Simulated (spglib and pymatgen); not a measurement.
Na6Ge2Se7: one structure

```cif
data_Ge8Na24Se28
_chemical_formula_sum 'Na24 Ge8 Se28'
_space_group_name_H-M_alt 'C2/c'
_space_group_IT_number 15
_space_group_name_Hall '-C 2yc'
_cell_length_a 9.43536
_cell_length_b 10.93169
_cell_length_c 15.83790
_cell_angle_alpha 90.000
_cell_angle_beta 104.562
_cell_angle_gamma 90.000
loop_
_space_group_symop_operation_xyz
  'x, y, z'
  '-x, -y, -z'
  '-x, y, -z+1/2'
  'x, -y, z+1/2'
  'x+1/2, y+1/2, z'
  '-x+1/2, -y+1/2, -z'
  '-x+1/2, y+1/2, -z+1/2'
  'x+1/2, -y+1/2, z+1/2'
loop_
_atom_site_label
_atom_site_type_symbol
_atom_site_symmetry_multiplicity
_atom_site_Wyckoff_symbol
_atom_site_fract_x
_atom_site_fract_y
_atom_site_fract_z
_atom_site_occupancy
Na1 Na 4 b 0.00000 0.50000 0.00000 1
Na2 Na 8 f 0.11680 0.14600 0.07230 1
Na3 Na 4 e 0.00000 0.57980 0.25000 1
Na4 Na 8 f 0.23000 0.27810 0.35930 1
Ge1 Ge 8 f 0.34140 0.41780 0.13860 1
Se1 Se 8 f 0.12420 0.37300 0.17890 1
Se2 Se 8 f 0.19640 0.06730 0.47230 1
Se3 Se 8 f 0.44820 0.23810 0.10400 1
Se4 Se 4 e 0.00000 0.03920 0.25000 1
```

Compute the powder pattern for Fe Kα radiation (λ = 1.93735 Å).

Simulated powder pattern, Fe Kα, λ = 1.93735 Å (kinematic, ideal powder, no thermal factors, no anomalous dispersion; the 30 strongest lines at most, above 1 %, up to 2θ = 90°):

```tsv
2θ (°)	I/Imax (%)	hkl
15.89	31	(110)
16.15	21	(-1 1 1)
19.38	93	(-1 1 2)
21.69	47	(021)
23.60	78	(112)
25.18	53	(-2 0 2)
29.58	100	(113)
31.50	19	(-2 2 1)
32.63	26	(-2 2 2)
33.26	24	(130)+(-2 0 4)
33.39	22	(-1 3 1)
35.96	60	(024)
37.44	67	(-3 1 1)
37.79	43	(-3 1 2)
37.98	17	(222)
38.32	93	(-1 3 3)
41.92	25	(133)
42.48	74	(025)
42.70	20	(-3 1 4)+(223)
51.86	20	(-1 1 7)
54.12	18	(-4 2 3)
54.54	20	(225)
56.11	35	(-3 3 5)
56.14	26	(-4 2 4)
56.88	26	(243)
57.21	22	(206)
57.35	27	(152)
65.23	16	(-1 5 5)
66.63	17	(118)
69.85	22	(-4 0 8)
```

The structure is the DFT-relaxed one (GGA, GGA+U or r2SCAN) of Materials Project entry mp-18100. By spglib and pymatgen, symprec 0.01 Å.
